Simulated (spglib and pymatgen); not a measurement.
Space group I4/mmm (No. 139); a = b = 8.767 Å, c = 5.101 Å, α = β = γ = 90.00°

| atom | site | symmetry | x | y | z |
|---|---|---|---|---|---|
| Dy | 2a | 4/mmm | 0.0000 | 0.0000 | 0.0000 |
| Zn | 8f | ..2/m | 0.2500 | 0.2500 | 0.2500 |
| Zn | 8i | m2m. | 0.0000 | 0.3538 | 0.0000 |
| Zn | 8j | m2m. | 0.0000 | 0.2167 | 0.5000 |

Q: List all atoms of the conventional cell.

A: 26 atoms, in fractional coordinates:

```
atom       x       y       z
----  ------  ------  ------
Dy    0.0000  0.0000  0.0000
Dy    0.5000  0.5000  0.5000
Zn    0.2500  0.2500  0.2500
Zn    0.2500  0.2500  0.7500
Zn    0.2500  0.7500  0.2500
Zn    0.2500  0.7500  0.7500
Zn    0.7500  0.2500  0.2500
Zn    0.7500  0.2500  0.7500
Zn    0.7500  0.7500  0.2500
Zn    0.7500  0.7500  0.7500
Zn    0.0000  0.3538  0.0000
Zn    0.0000  0.6462  0.0000
Zn    0.1462  0.5000  0.5000
Zn    0.3538  0.0000  0.0000
Zn    0.5000  0.1462  0.5000
Zn    0.5000  0.8538  0.5000
Zn    0.6462  0.0000  0.0000
Zn    0.8538  0.5000  0.5000
Zn    0.0000  0.2167  0.5000
Zn    0.0000  0.7833  0.5000
Zn    0.2167  0.0000  0.5000
Zn    0.2833  0.5000  0.0000
Zn    0.5000  0.2833  0.0000
Zn    0.5000  0.7167  0.0000
Zn    0.7167  0.5000  0.0000
Zn    0.7833  0.0000  0.5000
```

Structure: Materials Project mp-1104551, relaxed with DFT. By spglib and pymatgen, symprec 0.01 Å.
